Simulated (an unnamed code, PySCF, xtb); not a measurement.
Reaction (SMILES): CCN([SiH3])CC -> CC(C)(C)N[SiH3]
Each molecule is optimised on its own at B3LYP-D3(BJ)/def2-TZVP (unnamed code), one conformer each, not searched for the lowest. Frequencies are from the unnamed code or PySCF.

Property: isomerisation energy (enthalpy at 298 K, with B3LYP-D3(BJ) rigid-rotor harmonic-oscillator terms), in eV. Cores are frozen in the correlated levels unless marked. Spin-orbit coupling is left out. Non-relativistic. Basis-set limits of correlation are two-point, X^-3; Hartree-Fock from the larger set. The bracket is a focal-point correction in the basis named.

```
level                                                                             program  isomerisation energy (eV)
-------------------------------------------------------------------------  --------------  -------------------------
GFN2-xTB                                                                              xtb                          …
BLYP-D4/def2-TZVPD                                                        unnamed + dftd4                          …
PBE0/6-31G*                                                                       unnamed                          …
BHLYP-D4/def2-TZVPD                                                       unnamed + dftd4                      -0.48
r2SCANh/def2-TZVPD                                                                unnamed                          …
CAM-B3LYP-D4/def2-TZVPD                                                   unnamed + dftd4                      -0.48
LC-wPBE-D3(BJ)/def2-TZVPD                                                 unnamed + dftd3                      -0.51
wB97M-V/def2-TZVPD                                                                unnamed                      -0.53
SCS-MP2/aug-cc-pV(D+d)Z                                                           unnamed                      -0.59
CCSD/STO-3G                                                                       unnamed                      -0.12
CCSD/aug-cc-pV(T+d)Z                                                              unnamed                      -0.54
RI-MP2/CBS(aug-cc-pV(T+d)Z,aug-cc-pV(Q+d)Z)+[CCSD(T)-MP2]/aug-cc-pV(T+d)Z         unnamed                      -0.55
```

Some entries are withheld; supply them.


- GFN2-xTB, isomerisation energy (eV): -0.23
- BLYP-D4/def2-TZVPD, isomerisation energy (eV): -0.44
- PBE0/6-31G*, isomerisation energy (eV): -0.37
- r2SCANh/def2-TZVPD, isomerisation energy (eV): -0.52
